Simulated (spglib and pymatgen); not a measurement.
```yaml
crystal:
  lattice:
    - [5.24951, -2.08792, 0.00000]
    - [5.24951, 2.08792, 0.00000]
    - [-2.44340, 0.00000, 7.63597]
  atoms:
    - { symbol: Dy, position: [0.62509, 0.62509, 0.69151] }
    - { symbol: Dy, position: [0.37491, 0.37491, 0.30849] }
    - { symbol: Dy, position: [0.00000, 0.00000, 0.00000] }
    - { symbol: Co, position: [0.68463, 0.68463, 0.36162] }
    - { symbol: Co, position: [0.31537, 0.31537, 0.63838] }
    - { symbol: Ge, position: [0.90196, 0.90196, 0.59725] }
    - { symbol: Ge, position: [0.09804, 0.09804, 0.40275] }
    - { symbol: Ge, position: [0.28962, 0.28962, 0.92050] }
    - { symbol: Ge, position: [0.71038, 0.71038, 0.07950] }
```

Problem. Find the space group, the conventional cell and the occupied Wyckoff positions.

Solution. Monoclinic, point group 2/m, Pearson symbol mS18; the primitive cell holds 9 atoms. Sites, in one of the equivalent choices of origin:

Space group C2/m (No. 12); a = 10.499 Å, b = 4.176 Å, c = 8.017 Å, α = 90.00°, β = 107.74°, γ = 90.00°

```tsv
atom	site	symmetry	x	y	z
Dy	4i	m	0.3749	0.0000	0.3085
Dy	2a	2/m	0.0000	0.0000	0.0000
Co	4i	m	0.3154	0.0000	0.6384
Ge	4i	m	0.0980	0.0000	0.4027
Ge	4i	m	0.2104	0.5000	0.0795
```

The structure is the DFT-relaxed one (GGA, GGA+U or r2SCAN) of Materials Project entry mp-1079307. (spglib and pymatgen; tolerance 0.01 Å.)
